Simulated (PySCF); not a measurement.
Gas-phase reaction: CdF₂ = Cd + F₂

Computed with PySCF and rigid-rotor harmonic-oscillator thermochemistry at 1 bar. † marks an energy on the PBE0/def2-TZVP geometry and frequencies; other levels use their own. All species are closed-shell singlets. Cd: scalar-relativistic def2 core potential, no spin-orbit coupling.

HF/def2-TZVP† gives ΔH°(298 K) = 531 kJ.

Q: What do PBE/def2-SVP, PBE0/def2-QZVP†, PBE/def2-TZVP† give?

A: PBE/def2-SVP: 457 kJ; PBE0/def2-QZVP†: 512 kJ; PBE/def2-TZVP†: 464 kJ. For scale, ΔH°(298 K) is 531 kJ at this level, 506 kJ at ωB97M-V/def2-TZVP†, and runs from 449 to 531 kJ over the 17 levels computed.
